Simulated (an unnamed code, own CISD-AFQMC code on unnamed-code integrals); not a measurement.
H4Si2, SMILES `[SiH][SiH3]` (charge 0, multiplicity 1).

Cartesian coordinates (Å):
```xyz
6

Si     1.6720    -0.5845     0.6635
Si    -0.5808     0.0131     0.1027
H      2.1302     0.1374    -0.5983
H     -0.7069     1.4855    -0.0749
H     -0.9211    -0.6371    -1.1943
H     -1.5933    -0.4143     1.1013
```
Charge 0, spin multiplicity 1.

Frozen-core energies in cc-pVDZ from the unnamed code at a geometry from B3LYP-D3(BJ)/def2-TZVP; the HF reference has <S^2> = 0.00 (restricted, and unstable towards unrestricted orbitals) and the T1 diagnostic is 0.015.

| level | energy (Ha) |
|---|---|
| HF | -580.11558 |
| MP2 | -580.30256 |
| CCSD | -580.35138 |
| CCSD(T) | -580.35746 |

Question: Estimate the energies of CCSDT, CCSDT(Q), phaseless AFQMC, CISD trial (own CISD-AFQMC code on the unnamed code integrals; ±0.28 mHa) and CCSDTQ, and give each level's difference from CCSDTQ.

Answer: 
```json
[
 {"level": "MP2", "energy (Ha)": "-580.30256", "difference from CCSDTQ (mHa)": "56.49"},
 {"level": "CCSD", "energy (Ha)": "-580.35138", "difference from CCSDTQ (mHa)": "7.68"},
 {"level": "CCSD(T)", "energy (Ha)": "-580.35746", "difference from CCSDTQ (mHa)": "1.60"},
 {"level": "CCSDT", "energy (Ha)": "-580.35871", "difference from CCSDTQ (mHa)": "0.35"},
 {"level": "CCSDT(Q)", "energy (Ha)": "-580.35902", "difference from CCSDTQ (mHa)": "0.04"},
 {"level": "phaseless AFQMC, CISD trial (own CISD-AFQMC code on the unnamed code integrals; ±0.28 mHa)", "energy (Ha)": "-580.35863", "difference from CCSDTQ (mHa)": "0.43"},
 {"level": "CCSDTQ", "energy (Ha)": "-580.35906", "difference from CCSDTQ (mHa)": "0.00"}
]
```
